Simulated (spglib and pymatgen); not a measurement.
```cif
data_Pd2Pt6
_chemical_formula_sum 'Pd2 Pt6'
_space_group_name_H-M_alt 'I4/mmm'
_space_group_IT_number 139
_space_group_name_Hall '-I 4 2'
_cell_length_a 3.94387
_cell_length_b 3.94387
_cell_length_c 7.83147
_cell_angle_alpha 90.000
_cell_angle_beta 90.000
_cell_angle_gamma 90.000
loop_
_atom_site_label
_atom_site_type_symbol
_atom_site_symmetry_multiplicity
_atom_site_Wyckoff_symbol
_atom_site_fract_x
_atom_site_fract_y
_atom_site_fract_z
_atom_site_occupancy
Pd1 Pd 2 a 0.00000 0.00000 0.00000 1
Pt1 Pt 4 d 0.00000 0.50000 0.25000 1
Pt2 Pt 2 b 0.00000 0.00000 0.50000 1
```

Task: List the strongest reflections for Cu Kα radiation (λ = 1.54184 Å).

Result: Simulated powder pattern, Cu Kα, λ = 1.54184 Å (kinematic, ideal powder, no thermal factors, no anomalous dispersion; the 30 strongest lines at most, above 1 %, up to 2θ = 90°):

```csv
2θ (°),I/Imax (%),hkl
22.71,1.5,(002)
25.28,4.5,(101)
32.10,1.3,(110)
39.68,100,(112)
41.48,1.4,(103)
46.03,33,(200)
46.38,16,(004)
53.24,1.4,(211)
67.13,11,(220)
67.40,21,(204)
80.89,26,(312)
81.40,13,(116)
85.49,12,(224)
```

The structure is the DFT-relaxed one (GGA, GGA+U or r2SCAN) of Materials Project entry mp-1186450. By spglib and pymatgen, symprec 0.01 Å.
